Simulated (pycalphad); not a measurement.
An equivalent pycalphad script:

```python
from pycalphad import Database, equilibrium, calculate, variables as v
import numpy as np
db = Database('COST507.tdb')
comps = ['AL', 'MN', 'VA']
phases = ['AL11MN4', 'AL12MN', 'AL4MN', 'AL6MN', 'AL8MN5_D810', 'BCC_A2', 'CBCC_A12', 'CUB_A13', 'FCC_A1', 'HCP_A3', 'LIQUID']
eq = equilibrium(db, comps, phases, {v.X('MN'): 0.0996, v.T: np.arange(1850, 499, -75), v.P: 101325, v.N: 1}, output=['HM', 'SM'])
```

CALPHAD calculation (pycalphad, COST 507 light-alloy database (1999)), 1 atm. These are 1990s assessments: newer ones move some temperatures and phases. Phase fractions are per mole of atoms. Kinetics are ignored, which matters at the lower temperatures.

Results at three of the temperatures:

```
T = 1625.00 K, P = 101325 Pa, N = 1 mol of atoms
G = -100994 J/mol, H = 45884 J/mol, S = 90.39 J/(mol K)  (SER reference)
chemical potentials (J/mol): Al -95590, Mn -149853
phase             fraction      x(Al)      x(Mn)
LIQUID              1.0000     0.9004     0.0996
```

```
T = 1550.00 K, P = 101325 Pa, N = 1 mol of atoms
G = -94274 J/mol, H = 43381 J/mol, S = 88.81 J/(mol K)  (SER reference)
chemical potentials (J/mol): Al -88933, Mn -142560
phase             fraction      x(Al)      x(Mn)
LIQUID              1.0000     0.9004     0.0996
```

```
T = 1400.00 K, P = 101325 Pa, N = 1 mol of atoms
G = -81202 J/mol, H = 38392 J/mol, S = 85.42 J/(mol K)  (SER reference)
chemical potentials (J/mol): Al -75971, Mn -128499
phase             fraction      x(Al)      x(Mn)
LIQUID              1.0000     0.9004     0.0996
```

Changes of the phase set, refined by bisection:

| T (K) | phases above | phases below |
|---|---|---|
| 1166.7 | liquid | AL4MN + liquid |
| 978.2 | AL4MN + liquid | AL6MN + liquid |
| 931.1 | AL6MN + liquid | AL6MN + fcc |
| 817.0 | AL6MN + fcc | AL12MN + AL6MN |

Database names, with the compositions (at.%) that they take in these runs: AL4MN: Al 80 Mn 20; AL6MN: Al 86 Mn 14; AL12MN: Al 92 Mn 8. The hcp model here describes the intermediate ε phase of Al-Mn.
